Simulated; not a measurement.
Input:

Input for the program:
```yaml
crystal:
  periodic: [false, false, false]
  atoms:
    - {symbol: O, position_ang: [0.09041697, 1.37791382, -0.18779456]}
    - {symbol: C, position_ang: [-0.00982598, -0.13004891, 0.40195624]}
    - {symbol: H, position_ang: [0.91810424, 1.83476373, 0.04877502]}
    - {symbol: H, position_ang: [-0.00181154, 0.04836753, 1.47563666]}
    - {symbol: C, position_ang: [-1.32283362, -0.63858445, -0.10532915]}
    - {symbol: C, position_ang: [1.22945583, -0.80489250, -0.09674474]}
    - {symbol: H, position_ang: [-1.33371987, -0.70917591, -1.19240562]}
    - {symbol: H, position_ang: [1.23837083, -0.87677422, -1.18375461]}
    - {symbol: H, position_ang: [-2.16546243, -0.03824823, 0.24093732]}
    - {symbol: H, position_ang: [2.14052577, -0.31882789, 0.25542016]}
    - {symbol: H, position_ang: [-1.46007508, -1.64261112, 0.30298611]}
    - {symbol: H, position_ang: [1.23250793, -1.81806075, 0.31204239]}
    - {symbol: H, position_ang: [-0.67255296, 1.93841150, 0.04342497]}
basis:
  gaussian:
    orbitals: def2-TZVP
hamiltonian:
  xc: b3lyp
  dispersion: d3bj
total_charge: 1
phonons: {temperatures: {t_min: 298.15, t_max: 298.15, t_step: 100}}
```

Which total energy does the run end on?

-194.77133 Eh (B3LYP-D3(BJ)/def2-TZVP). The basis has 178 functions. The run takes about 5 core-minutes (a rough figure).

It need not be the lowest isomer of its formula.
